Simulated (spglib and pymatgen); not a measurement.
Space group P4/nmm, origin choice 1 (No. 129); a = b = 4.156 Å, c = 9.812 Å, α = β = γ = 90.00°

| atom | site | symmetry | x | y | z |
|---|---|---|---|---|---|
| Sm | 2c | 4mm | 0.0000 | 0.5000 | 0.2553 |
| Si | 2b | -4m2 | 0.5000 | 0.5000 | 0.5000 |
| Si | 2c | 4mm | 0.5000 | 0.0000 | 0.1300 |
| Ir | 2a | -4m2 | 0.0000 | 0.0000 | 0.0000 |
| Ir | 2c | 4mm | 0.5000 | 0.0000 | 0.3730 |

**Question.** Which lines does a powder of this crystal give with Cu Kα radiation (λ = 1.54184 Å)?

**Answer.** Simulated powder pattern, Cu Kα, λ = 1.54184 Å (kinematic, ideal powder, no thermal factors, no anomalous dispersion; the 30 strongest lines at most, above 1 %, up to 2θ = 90°):

```tsv
2θ (°)	I/Imax (%)	hkl
9.01	7.3	(001)
18.08	4.0	(002)
27.27	30	(003)
28.14	30	(102)
30.42	12	(110)
31.79	75	(111)
34.91	66	(103)
35.61	100	(112)
43.55	71	(200)
46.26	5.4	(005)
48.33	26	(114)
51.50	25	(105)
52.15	22	(203)
52.66	11	(212)
56.99	32	(213)
60.88	5.8	(106)
63.29	24	(220)
65.30	15	(116)
65.41	7.9	(205)
69.68	20	(215)
70.22	9.2	(223)
72.57	15	(311)
74.36	7.4	(303)
74.78	24	(312)
75.08	5.6	(117)
77.79	5.8	(216)
77.89	6.4	(008)
81.90	4.4	(225)
83.44	12	(314)
85.87	5.9	(305)
```

The structure is the DFT-relaxed one (GGA, GGA+U or r2SCAN) of Materials Project entry mp-1087538. Worked out with spglib and pymatgen to 0.01 Å.
